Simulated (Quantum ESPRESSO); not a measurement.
Field gradients of Cs$_{2}$KBiCl$_{6}$ from the PAW reconstruction of the field gradient on a scalar-relativistic PBE ground state (a modified build of Quantum ESPRESSO, JTH datasets), 25 Ha, k-mesh 4×4×4 through Γ:

```yaml
crystal:
  lattice:
    - [0.00000, 5.74727, 5.74727]
    - [5.74727, 0.00000, 5.74727]
    - [5.74727, 5.74727, 0.00000]
  atoms:
    - { symbol: K, position: [0.50000, 0.50000, 0.50000] }
    - { symbol: Cs, position: [0.75000, 0.75000, 0.75000] }
    - { symbol: Cs, position: [0.25000, 0.25000, 0.25000] }
    - { symbol: Bi, position: [0.00000, 0.00000, 0.00000] }
    - { symbol: Cl, position: [0.76330, 0.23670, 0.23670] }
    - { symbol: Cl, position: [0.23670, 0.76330, 0.76330] }
    - { symbol: Cl, position: [0.23670, 0.76330, 0.23670] }
    - { symbol: Cl, position: [0.76330, 0.23670, 0.76330] }
    - { symbol: Cl, position: [0.23670, 0.23670, 0.76330] }
    - { symbol: Cl, position: [0.76330, 0.76330, 0.23670] }
```
The cell comes from the Materials Project (a computed structure). It is Cs2KBiCl6 in Fm-3m; whether this form has been observed was not checked. Stability against distortions was not tested.

Vzz is the sum of three terms, each taken along its main axis: the smooth valence density, the ions (nucleus and frozen core) with the augmentation charges of all other spheres, and the all-electron minus smooth density in the atom's own sphere. The split hangs on the datasets.  Cores are frozen. Against all-electron runs on small test molecules, this scheme's |Vzz| missed by −3 to −9 % on Cl.

```json
[
 {"site": "Cl (atoms 5, 6, 7, 8, 9, 10)", "smooth valence density": "-0.105", "ions and other spheres": "0.172", "own sphere": "?", "Vzz (a.u.)": "?"}
]
```

**Question.** What belongs in the gaps?

**Answer.** 
- Cl (atoms 5, 6, 7, 8, 9, 10), own sphere: 0.837
- Cl (atoms 5, 6, 7, 8, 9, 10), Vzz (a.u.): 0.904
